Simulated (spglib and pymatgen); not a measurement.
# TmMnO$_{3}$: one structure

A powder of TmMnO3 is hexagonal.

Simulated powder pattern, Cu Kα1, λ = 1.54056 Å (kinematic, ideal powder, no thermal factors, no anomalous dispersion; the 18 strongest lines at most, above 1 %, up to 2θ = 90°):

```csv
2θ (°),I/Imax (%)
15.60,39
23.08,9.0
29.49,50
30.54,18
31.50,27
33.53,100
35.96,8.1
43.69,34
51.30,9.3
52.31,35
54.93,11
57.39,17
61.20,6.8
62.35,23
63.58,17
68.52,7.6
70.46,7.9
86.77,15
```

Task: Assign Miller indices and find the cell.

Result: Centring P, a = b = 6.0532 Å, c = 11.3509 Å, α = β = 90.00°, γ = 120.00°. Lines: 15.60° (0002), 23.08° (1 0 -1 2), 29.49° (1 1 -2 0), 30.54° (1 1 -2 1), 31.50° (0004), 33.53° (1 1 -2 2), 35.96° (1 0 -1 4), 43.69° (1 1 -2 4), 51.30° (1 0 -1 6), 52.31° (3 0 -3 0), 54.93° (3 0 -3 2), 57.39° (1 1 -2 6), 61.20° (2 2 -4 0), 62.35° (3 0 -3 4), 63.58° (2 2 -4 2), 68.52° (2 1 -3 6), 70.46° (2 2 -4 4), 86.77° (4 1 -5 2). The structure behind the pattern has space group P6₃cm (No. 185); the lines alone need not fix it.

Coordinates from mp-554211 of the Materials Project (computed, not measured). By spglib and pymatgen, symprec 0.01 Å.
